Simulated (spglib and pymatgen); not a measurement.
Space group I4/mcm (No. 140); a = b = 7.8970 Å, c = 14.7326 Å, α = β = γ = 90.00°

```json
[
 {"atom": "Yb", "site": "16l", "symmetry": "..m", "x": "0.1673", "y": "0.3327", "z": "0.1448"},
 {"atom": "Yb", "site": "4c", "symmetry": "4/m..", "x": "0.0000", "y": "0.0000", "z": "0.0000"},
 {"atom": "Ag", "site": "8h", "symmetry": "m.2m", "x": "0.3705", "y": "0.1295", "z": "0.0000"},
 {"atom": "Ag", "site": "4a", "symmetry": "422", "x": "0.0000", "y": "0.0000", "z": "0.2500"}
]
```

**Question.** Decompose the zone-centre vibrations into irreducible representations and say which are IR or Raman active.

**Answer.** Point group 4/mmm, 16 atoms in the primitive cell, 48 modes. Γ = 3A1g + 3A2g + 2B1g + 3B2g + 5Eg + 2A1u + 5A2u + 3B1u + B2u + 8Eu. Acoustic: A2u + Eu. IR active: 4A2u + 7Eu. Raman active: 3A1g + 2B1g + 3B2g + 5Eg. Silent: 3A2g + 2A1u + 3B1u + B2u. (Labels as in phonopy's character tables, standard setting.)

Coordinates from mp-571212 of the Materials Project (computed, not measured). Analysis: spglib and pymatgen, 0.01 Å.
